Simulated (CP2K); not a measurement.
# Convergence study of the k-point mesh for CaF₂ (I4mm, 3 atoms in the cell)

```yaml
crystal:
  lattice:
    - [3.88011, 0.00000, 0.00000]
    - [1.94005, 3.36027, 0.00000]
    - [1.94005, 1.12009, 3.16809]
  atoms:
    - { symbol: Ca, position: [0.00911, 0.00911, 0.99089] }
    - { symbol: F, position: [0.25000, 0.25000, 0.25000] }
    - { symbol: F, position: [0.75000, 0.75000, 0.75000] }
```

Method: PBE, GPW, DZVP-MOLOPT-SR-GTH basis, GTH-PBE potentials (GTH_POTENTIALS) in CP2K.

Base settings: CUTOFF = 550 Ry; REL_CUTOFF = 50 Ry; SMEAR/METHOD = FERMI_DIRAC; ELECTRONIC_TEMPERATURE = 232.09 K; KPOINTS/SCHEME = MACDONALD 4 4 4 0.125 0.125 0.125; XC_FUNCTIONAL = PBE; Ca/BASIS_SET = DZVP-MOLOPT-SR-GTH; Ca/POTENTIAL = GTH-PBE-q10; F/BASIS_SET = DZVP-MOLOPT-SR-GTH; F/POTENTIAL = GTH-PBE-q7.

The second cell is the first with its lattice scaled by 0.98.

Only quantities that move along the ladder and can be compared are tabulated.

The starting cell has typed, rounded lattice constants, without a prior relaxation at this level. Its lattice was rescaled by up to half a per cent. One atom was moved a little off its site on purpose. Values carry the incompleteness of an atom-centred basis.

Steps (KPOINTS/SCHEME): MACDONALD 2 2 2 0.25 0.25 0.25; MONKHORST-PACK 3 3 3; MACDONALD 4 4 4 0.125 0.125 0.125; MONKHORST-PACK 5 5 5; MACDONALD 6 6 6 0.08333333333 0.08333333333 0.08333333333; MONKHORST-PACK 7 7 7; MACDONALD 8 8 8 0.0625 0.0625 0.0625; MONKHORST-PACK 9 9 9; MACDONALD 10 10 10 0.05 0.05 0.05; MONKHORST-PACK 11 11 11; MACDONALD 12 12 12 0.04166666667 0.04166666667 0.04166666667.

Question: What is the coarsest KPOINTS/SCHEME that holds the energy of the compressed cell less the first within 0.5 meV/atom of the last step, with all finer ones?

Answer: MONKHORST-PACK 3 3 3; the step before is off by 2.0 meV/atom.

Question: What is the coarsest KPOINTS/SCHEME that holds the pressure within 0.1 GPa of the last step, with all finer ones?

Answer: MONKHORST-PACK 3 3 3; the step before is off by 0.34 GPa.

Question: What is the coarsest KPOINTS/SCHEME that holds the free energy within 2 meV/atom of the last step, with all finer ones?

Answer: MONKHORST-PACK 3 3 3; the step before is off by 11 meV/atom.

| KPOINTS/SCHEME | free energy less the last step's (meV/atom) | energy of the compressed cell less the first (meV/atom) | pressure (GPa) | gap on the mesh (eV) |
|---|---|---|---|---|
| MACDONALD 2 2 2 0.25 0.25 0.25 | 10.87 | 33.22 | 3.13 | 7.216 |
| MONKHORST-PACK 3 3 3 | 0.38 | 31.28 | 2.79 | 7.386 |
| MACDONALD 4 4 4 0.125 0.125 0.125 | 0.01 | 31.26 | 2.78 | 7.226 |
| MONKHORST-PACK 5 5 5 | 0.00 | 31.26 | 2.78 | 7.289 |
| MACDONALD 6 6 6 0.08333333333 0.08333333333 0.08333333333 | 0.00 | 31.26 | 2.78 | 7.226 |
| MONKHORST-PACK 7 7 7 | 0.00 | 31.26 | 2.78 | 7.257 |
| MACDONALD 8 8 8 0.0625 0.0625 0.0625 | 0.00 | 31.26 | 2.78 | 7.226 |
| MONKHORST-PACK 9 9 9 | 0.00 | 31.26 | 2.78 | 7.244 |
| MACDONALD 10 10 10 0.05 0.05 0.05 | 0.00 | 31.26 | 2.78 | 7.226 |
| MONKHORST-PACK 11 11 11 | 0.00 | 31.26 | 2.78 | 7.238 |
| MACDONALD 12 12 12 0.04166666667 0.04166666667 0.04166666667 | 0.00 | 31.26 | 2.78 | 7.226 |

The gap on the mesh jumps up and down from mesh to mesh; it is no smooth measure of convergence.
